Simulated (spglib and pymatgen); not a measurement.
# Sr5Sb3 in P6₃/mcm

Space group P6₃/mcm (No. 193); a = b = 9.572 Å, c = 7.454 Å, α = β = 90.00°, γ = 120.00°

```csv
atom,site,symmetry,x,y,z
Sr,4d,3.2,0.3333,0.6667,0.0000
Sr,6g,m2m,0.2532,0.2532,0.7500
Sb,6g,m2m,0.3897,0.3897,0.2500
```

### Question
Decompose the zone-centre vibrations into irreducible representations and say which are IR or Raman active.

### Answer
Point group 6/mmm, 16 atoms in the primitive cell, 48 modes. Γ = 2A1g + 3A2g + B1g + 2B2g + 3E1g + 5E2g + 3A2u + 3B1u + 2B2u + 5E1u + 3E2u. Acoustic: A2u + E1u. IR active: 2A2u + 4E1u. Raman active: 2A1g + 3E1g + 5E2g. Silent: 3A2g + B1g + 2B2g + 3B1u + 2B2u + 3E2u. (Labels as in phonopy's character tables, standard setting.)

Structure: Materials Project mp-2585, relaxed with DFT. (spglib and pymatgen; tolerance 0.01 Å.)
